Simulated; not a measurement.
This concerns the energy of one form of SrHfO3 over another. The value is E(A) − E(B), in meV per atom.

A: SrHfO3 (R-3c), 10 atoms in the cell; this is a structure built by hand that this text hasn't matched to a measured one, k-point mesh 8×8×8 on the run's own vectors.
```yaml
crystal:
  lattice:
    - [-2.91987, 5.05737, 0.00000]
    - [-5.83974, 0.00000, 0.00000]
    - [-2.91987, 1.68579, 4.74296]
  atoms:
    - { symbol: Sr, position: [0.26018, 0.26018, 0.21946] }
    - { symbol: Sr, position: [0.76018, 0.76018, 0.71946] }
    - { symbol: Hf, position: [0.01008, 0.01008, 0.96976] }
    - { symbol: Hf, position: [0.51008, 0.51008, 0.46976] }
    - { symbol: O, position: [0.32463, 0.19545, 0.71997] }
    - { symbol: O, position: [0.19545, 0.75995, 0.71997] }
    - { symbol: O, position: [0.75995, 0.32463, 0.71997] }
    - { symbol: O, position: [0.25995, 0.69545, 0.21997] }
    - { symbol: O, position: [0.69545, 0.82463, 0.21997] }
    - { symbol: O, position: [0.82463, 0.25995, 0.21997] }
```

B: SrHfO3 (P4mm), 5 atoms in the cell, k-point mesh 8×8×8 on the run's own vectors.
```xyz
5
Lattice="4.1456 0.0000 0.0000 0.0000 4.1456 0.0000 0.0000 0.0000 4.1723" Properties=species:S:1:pos:R:3 pbc="T T T"
Sr     2.0728     2.0728     2.2161
Hf     0.0000     0.0000     4.1559
O      2.0728     0.0000     4.0326
O      0.0000     2.0728     4.0326
O      0.0000     0.0000     2.0186
```

Computed with an electronic-structure code (plane waves, PAW), the program's default PAW set, cutoff 420 eV. The structures are at rest with PBE; other levels are single points on them. Neutral cells; Fermi-Dirac smearing of at most 0.05 eV in the solids, energies taken to zero width. The lattices are those relaxed with PBE, so at other levels the solids can be strained. The PAW files were made for PBE and serve at the other functionals too. Space groups of crystals are read within 0.01 Å. Static lattices, no vibrational contributions. No structure search was made; lower ones may exist. Spin-orbit coupling is left out. No phonons were computed, so the higher form may be unstable once its symmetry is let go.

**Question.** Predict the value from PBEsol.

**Answer.** -38 meV/atom for A less B, so SrHfO3 (R-3c) (A) lies lower.

The program is a code for electronic structure.
